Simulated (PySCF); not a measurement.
Gas-phase reaction: ZnH₂ + 2 H₂O ⇌ Zn(OH)₂ + 2 H₂

Energies from PySCF (xtb for GFN2), thermal terms from the rigid-rotor harmonic-oscillator model, ideal gas at 1 bar. † marks an energy on the PBE0/def2-TZVP geometry and frequencies; other levels use their own. CCSD(T) freezes the core. 6-31G* has spherical d functions here. All species are closed-shell singlets. B3LYP is the form with VWN-RPA correlation. Zn: all electrons, no relativistic terms. No R ln 2 is added for the mirror-image form of Zn(OH)₂. ZnH₂, Zn(OH)₂: computed as isolated molecules; such fragments, hydroxides, amides, oligomers or adducts are transient or little studied in the gas. CCSD(T) isn't extrapolated to the basis-set limit; its ΔH°(298 K) is -42.8 kJ in def2-SVP and -53.6 kJ in def2-TZVPP. The harmonic model lacks anharmonicity and excited electronic states, which grow with temperature; levels with a mode under 35 cm⁻¹ are left out. Warning, point group unlike the PBE0 one: Zn(OH)₂ (GFN2-xTB).

ΔH° and ΔS° at 298 K: B3LYP/6-31G* -160 kJ, -35 J/K; BLYP/def2-TZVP† -71 kJ, -32 J/K; CCSD(T)/def2-SVP† -43 kJ, -32 J/K; GFN2-xTB 116 kJ, -26 J/K; HF/def2-TZVP† -32 kJ, -32 J/K; M06-2X/def2-TZVP† -81 kJ, -32 J/K.

Question: With the heat capacities included, give log10 K (1 bar) at 500, 600, 1000, 1400, 2500 K from B3LYP/6-31G*, BLYP/def2-TZVP†, CCSD(T)/def2-SVP†, GFN2-xTB, HF/def2-TZVP†, M06-2X/def2-TZVP†.

Answer: 
| T (K) | B3LYP/6-31G* | BLYP/def2-TZVP† | CCSD(T)/def2-SVP† | GFN2-xTB | HF/def2-TZVP† | M06-2X/def2-TZVP† |
|---|---|---|---|---|---|---|
| 500 | 15.1 | 5.9 | 3.0 | -13.4 | 1.8 | 7.0 |
| 600 | 12.4 | 4.8 | 2.3 | -11.2 | 1.4 | 5.7 |
| 1000 | 7.2 | 2.7 | 1.2 | -6.8 | 0.7 | 3.2 |
| 1400 | 5.0 | 1.9 | 0.9 | -4.8 | 0.4 | 2.3 |
| 2500 | 2.7 | 1.1 | 0.5 | -2.5 | 0.3 | 1.3 |
